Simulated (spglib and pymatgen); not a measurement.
**YbCo₅P₃: a form to analyse**

Space group Pnma (No. 62); a = 11.6913 Å, b = 3.6032 Å, c = 10.2319 Å, α = 90.00°, β = 90.00°, γ = 90.00°

| atom | site | symmetry | x | y | z |
|---|---|---|---|---|---|
| Yb | 4c | .m. | 0.2037 | 0.2500 | 0.9169 |
| Co | 4c | .m. | 0.0095 | 0.7500 | 0.2832 |
| Co | 4c | .m. | 0.4882 | 0.2500 | 0.4072 |
| Co | 4c | .m. | 0.1759 | 0.2500 | 0.2203 |
| Co | 4c | .m. | 0.1985 | 0.2500 | 0.6175 |
| Co | 4c | .m. | 0.4317 | 0.2500 | 0.0328 |
| P | 4c | .m. | 0.1118 | 0.2500 | 0.4179 |
| P | 4c | .m. | 0.3698 | 0.2500 | 0.2300 |
| P | 4c | .m. | 0.1093 | 0.7500 | 0.1009 |

Task: Which lines does a powder of this crystal give with Mo Kα radiation (λ = 0.71073 Å)?

Result: Simulated powder pattern, Mo Kα, λ = 0.71073 Å (kinematic, ideal powder, no thermal factors, no anomalous dispersion; the 30 strongest lines at most, above 1 %, up to 2θ = 45°):

```
2θ (°)  d (Å)  I/Imax (%)          hkl
------  -----  ----------  -----------
12.50   3.264          21        (111)
13.31   3.067         6.7        (210)
13.86   2.946          12        (203)
16.35   2.499          15        (104)
16.50   2.477          12        (013)
17.40   2.350          19        (312)
17.93   2.281         100        (213)
17.94   2.279          14        (501)
18.01   2.270          55        (410)
18.43   2.219          17        (403)
18.46   2.216          10        (411)
19.93   2.053         9.4        (114)
20.31   2.016         7.5        (105)
22.28   1.839         9.4        (314)
22.75   1.802          34        (020)
23.93   1.714         7.2        (610)
24.06   1.705          11        (006)
24.25   1.692          24        (603)
25.36   1.619         8.9        (315)
28.15   1.461         7.3  (124)+(800)
28.31   1.453         6.6        (712)
29.12   1.413         7.0        (521)
29.44   1.399         9.4  (423)+(704)
30.22   1.363         7.3        (416)
30.63   1.345         8.0        (117)
32.80   1.259         7.7        (813)
33.35   1.238         7.9        (026)
33.49   1.233          18        (623)
37.27   1.112          11  (233)+(617)
37.31   1.111         6.0  (430)+(625)
```

Structure: Materials Project mp-1199692, relaxed with DFT. Analysis: spglib and pymatgen, 0.01 Å.
